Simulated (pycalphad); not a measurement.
All values are pycalphad results on the COST 507 light-alloy database (1999) (1 atm), not direct measurements. The data set is of 1999 and partly superseded.

Molar enthalpy of Al-30.5Sn (at.%) in equilibrium (SER reference):

```csv
T (K),H (kJ/mol),phases
1600,52.10,liquid
1525,49.80,liquid
1450,47.49,liquid
1375,45.18,liquid
1300,42.88,liquid
1225,40.57,liquid
1150,38.27,liquid
1075,35.96,liquid
1000,33.66,liquid
925,31.35,liquid
900,30.59,liquid
875,29.83,liquid
850,24.32,liquid + fcc
775,17.89,fcc + liquid
700,14.43,fcc + liquid
625,11.65,fcc + liquid
550,9.20,fcc + liquid
500,5.46,fcc + bct (Sn)
475,4.74,fcc + bct (Sn)
400,2.66,fcc + bct (Sn)
```

Cooling from 875 K to 500 K, across the freezing range, releases 24.4 kJ/mol, or 443 J/g. The slope is 30 J/(mol K) in the liquid and 29 J/(mol K) just below the solidus, where it includes any heat of precipitation. Liquidus 863 K, solidus 502 K. Changes were sought between steps of 25 K, so a narrower field can be missed.
